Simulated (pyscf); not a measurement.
Structures and frequencies: ωB97X-D3(BJ)/def2-SVP in PySCF.

Question: Estimate by transition-state theory the rate constant of H₃Si–SH + H₃Ge–Br → H₃Si–S–GeH₃ + hydrogen bromide (HBr) (singlet surface; H–S, Br–Ge broken, Ge–S, Br–H formed) at 600 K, with ωB97M-D3(BJ)/def2-TZVP energies (ideal gas, 1 atm, RRHO with modes under 100 cm⁻¹ raised to 100, one conformer, R ln 2 for chiral ones without a mode under 150 cm⁻¹; no tunnelling).

Answer: The electronic barrier is 30.3 kcal/mol and the thermal terms add +22.8, so ΔG‡ = 53.1 kcal/mol. With k_BT/h = 1.25e+13 s⁻¹ and RT = 1.192 kcal/mol, and a volume of 8.18e-20 cm³ per molecule at 1 atm, k = 4.6e-26 cm³ molecule⁻¹ s⁻¹. Wigner's tunnelling factor for 204i cm⁻¹ would be 1.01. A shift of 1 kcal/mol in the barrier changes k by a factor 2.3. On the reactant side the descent ends in a complex, 4.7 kcal/mol under the separated species and 31.7 kcal/mol under the saddle at ωB97X-D3(BJ)/def2-TZVP. On the product side the descent ends in a complex, 5.0 kcal/mol under the separated species and 25.2 kcal/mol under the saddle at ωB97X-D3(BJ)/def2-TZVP. At ωB97X-D3(BJ)/def2-TZVP the barrier from the zero used here is 27.0 kcal/mol. This is the saddle that the search found; another between the same sides may lie lower. Elements up to Kr have no core potential and no relativistic terms here.
